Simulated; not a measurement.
H5BSi2, SMILES `B1[SiH2][SiH2]1` (charge 0, multiplicity 1).

Method: PBE/cc-pVTZ // PBE0-D3(BJ)/def2-TZVP.

Input for the program:
```yaml
crystal:
  periodic: [false, false, false]
  atoms:
    - { symbol: B, position_ang: [-0.103308, 1.194715, -0.079704] }
    - { symbol: Si, position_ang: [1.29848, -0.00735, 0.262656] }
    - { symbol: Si, position_ang: [-1.300794, -0.251346, -0.053119] }
    - { symbol: H, position_ang: [-0.084008, 2.062919, -0.892941] }
    - { symbol: H, position_ang: [1.244783, -1.062516, 1.303733] }
    - { symbol: H, position_ang: [2.593079, -0.084324, -0.466855] }
    - { symbol: H, position_ang: [-1.299761, -1.302731, 0.993071] }
    - { symbol: H, position_ang: [-2.348472, -0.549366, -1.066843] }
basis:
  gaussian: { orbitals: cc-pVTZ }
hamiltonian:
  xc: pbe
```

Output:

```
Functional definition: PBE
1062 factors; their error is unknown
mean field evaluation 1: about -16493.9604 eV, gradient 4.9e1 eV
mean field evaluation 2: about -16473.6712 eV, gradient 7.5e1 eV
mean field evaluation 4: about -16501.9820 eV, gradient 3.8e0 eV
mean field evaluation 8: about -16502.0357 eV, gradient 1.1e-1 eV
mean field evaluation 16: about -16501.9863 eV, gradient 2.3e-4 eV
mean field -16501.98633895 eV, -606.4368125083 hartree, gradient 2.0e-5 eV, S^2 0.000000; 0 other end points of the search recorded, 0 dependent functions left out
reference -16501.98637975 eV, -606.4368140076 hartree; 19, 19 occupied and 149, 149 virtual orbitals, 1062 factors
Total energy: -16501.98637975 eV, -606.4368140076 hartree
```
